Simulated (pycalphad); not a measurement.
Computed with pycalphad from the COST 507 light-alloy database (1999), at 1 atm. These are 1990s assessments: newer ones move some temperatures and phases. Not assessed as a whole: an extrapolation from subsystems, which can miss ternary compounds. Amounts are mole fractions of atoms.

**Question.** Give the equilibrium state of Mg-10.14Mn-5.494Cr-0.2435Al (wt.%) at 752 °C.

**Answer.** LIQUID, fraction 0.928, with 1.7 Mn, <0.01 Cr, 0.08 Al wt.%; CR3MN5, fraction 0.050, with 63.8 Mn, 36.2 Cr, no Al wt.%; BCC_A2, fraction 0.022, with 52.6 Mn, 43.3 Cr, 4.1 Al wt.%.

**Question.** Give the equilibrium state of Mg-10.14Mn-5.494Cr-0.2435Al (wt.%) at 577 °C.

**Answer.** HCP_A3, fraction 0.923, with 0.68 Mn, <0.01 Cr, 0.03 Al wt.%; CR3MN5, fraction 0.062, with 63.8 Mn, 36.2 Cr, no Al wt.%; BCC_A2, fraction 0.014, with 56.9 Mn, 34.6 Cr, 8.4 Al wt.%.

Database names, with the compositions (at.%) that they take in these runs: CR3MN5: Mn 62 Cr 38. BCC_A2 is bcc; HCP_A3 is hcp. An entry "none" or "no" means that the model of the phase leaves that element out.
